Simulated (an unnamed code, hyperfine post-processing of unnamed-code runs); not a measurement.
# A contact shift by hand: 7Li in Li3CrO4

A spin-polarised calculation (DFT, PBEsol+U, plane-wave PAW, default files (PAW set soft_2), collinear spin, scalar-relativistic; the unnamed code) with all Cr moments parallel (S = 0.5 each) puts a spin density ρ↑ − ρ↓ of 0.03898 e/Å³, counted along the moments, at one Li nucleus (5 Cr through links of 91° (2), 102° (2) and 155° (2)). Take g = 2, spin-only moments and Θ = 0 K (a pure Curie law); γ/2π of 7Li is 16.5483 MHz/T.

**Task.** Find the contact field, the hyperfine constant and the contact shift at 320 K and 290 K, supposing that the crystal is a paramagnet with these local moments at both.

1. A spin density ρ_s carries a moment density μB ρ_s, and the contact field is B_c = (2μ₀/3) μB ρ_s. For 1 e/Å³ that is 7.769 T, so B_c = 0.3028 T.

2. With H = A S·I summed over the ions, A = γB_c/(2πS) = 16.5483 × 0.3028 / 0.5 = 10.0 MHz.

3. In a field B0 the paramagnet reaches only a fraction of saturation, M/M_sat = g μB (S + 1) B0 / [3 k_B (T − Θ)]. At 320 K this is 2.0991e-03 per tesla, or 1.48 % at 7.05 T.

4. The shift is that fraction of B_c over B0, so B0 drops out: δ = 0.3028 × 2.0991e-03 × 10⁶ = 636 ppm at 320 K.

5. At 290 K it scales by (320 − Θ)/(290 − Θ) = 1.103, to 701 ppm.

6. The sign says that the spin at the nucleus is parallel to the Cr moments, as where half-filled orbitals delocalise onto the site. Over this level and the 2 others of the session's ladder with the same moment and an open gap (any hybrids aside), the field runs from 0.303 to 0.335 T. Spin flips in this cell gave a rough Θ of 46 K, not relied on, which would scale the first shift by 1.17. Orbital and pseudocontact parts are not included.

Measured cost of this study's runs, whether or not they are used above (unnamed code, Li3CrO4, 16 atoms), all on 4 threads of Arm Neoverse V2, shared host:

| run | level | k-mesh | cutoff | runs | wall time |
| --- | --- | --- | --- | --- | --- |
| relaxation of atoms and fields at the nuclei | PBEsol+U, spin-polarised | 4×4×3 | 420 eV | 1 | 57 s |
| SCF and fields at the nuclei | PBEsol+U, spin-polarised | 4×4×4 | 420 eV | 3 | 22 to 25 s each |
| SCF and fields at the nuclei | r2SCAN, spin-polarised | 4×4×4 | 500 eV | 1 | 35 s |
| SCF and fields at the nuclei (altered settings) | PBEsol+U, spin-polarised | 4×4×4 | 420 eV | 2 | 37 to 41 s each |

[Hosts, paths, dates, database ids (printed as entryN), source tags and the programs' standing remarks are cut or masked in the printed files.]
